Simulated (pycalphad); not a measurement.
All values are pycalphad results on the COST 507 light-alloy database (1999) (1 atm), not direct measurements. These are 1990s assessments: newer ones move some temperatures and phases. Phase fractions are per mole of atoms.

Task: Give the equilibrium state of Al-9.095Sn-3.244Zn (wt.%) at 107 °C.

Result: 
```
T = 380.00 K, P = 101325 Pa, N = 1 mol of atoms
G = -11337 J/mol, H = 2248 J/mol, S = 35.75 J/(mol K)  (SER reference)
chemical potentials (J/mol): Al -11054, Sn -19744, Zn -16864
phase             fraction      x(Al)      x(Sn)      x(Zn)
FCC_A1              0.9772     0.9850   8.77e-07     0.0150
BCT_A5              0.0228     0.0015     0.9959     0.0025
```

Task: Give the equilibrium state of Al-9.095Sn-3.244Zn (wt.%) at 387 °C.

Result: fcc, fraction 0.974, with 0.18 Sn, 3.3 Zn wt.%; liquid, fraction 0.026, with 94.7 Sn, 2.7 Zn wt.%.

FCC_A1 is fcc; BCT_A5 is bct (Sn).
